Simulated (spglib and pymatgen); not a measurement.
CaGe3 structure problem

Space group I4/mmm (No. 139); a = b = 7.723 Å, c = 11.470 Å, α = β = γ = 90.00°

| atom | site | symmetry | x | y | z |
|---|---|---|---|---|---|
| Ca | 4e | 4mm | 0.0000 | 0.0000 | 0.1662 |
| Ca | 4d | -4m2 | 0.0000 | 0.5000 | 0.2500 |
| Ge | 8i | m2m. | 0.0000 | 0.3310 | 0.0000 |
| Ge | 16m | ..m | 0.1827 | 0.1827 | 0.3832 |

Problem. Which reflections appear in the electron diffraction pattern down [210]?

Solution. one of each Friedel pair, out to 0.70 1/Å (kinematic intensities, thin crystal, no double diffraction; above 0.5 % of the strongest):

| hkl | g (1/Å) | d (Å) | I (%) |
|---|---|---|---|
| 002 | 0.174 | 5.735 | 11 |
| 1 -2 1 | 0.302 | 3.307 | 0.9 |
| 1 -2 -1 | 0.302 | 3.307 | 0.9 |
| 004 | 0.349 | 2.867 | 21 |
| 1 -2 3 | 0.390 | 2.563 | 54 |
| 1 -2 -3 | 0.390 | 2.563 | 54 |
| 006 | 0.523 | 1.912 | 3.0 |
| 1 -2 5 | 0.523 | 1.911 | 11 |
| 1 -2 -5 | 0.523 | 1.911 | 11 |
| 2 -4 0 | 0.579 | 1.727 | 4.2 |
| 2 -4 2 | 0.605 | 1.654 | 17 |
| 2 -4 -2 | 0.605 | 1.654 | 17 |
| 2 -4 4 | 0.676 | 1.479 | 2.2 |
| 2 -4 -4 | 0.676 | 1.479 | 2.2 |
| 008 | 0.697 | 1.434 | 100 |

Coordinates from mp-1205360 of the Materials Project (computed, not measured). Analysis: spglib and pymatgen, 0.01 Å.
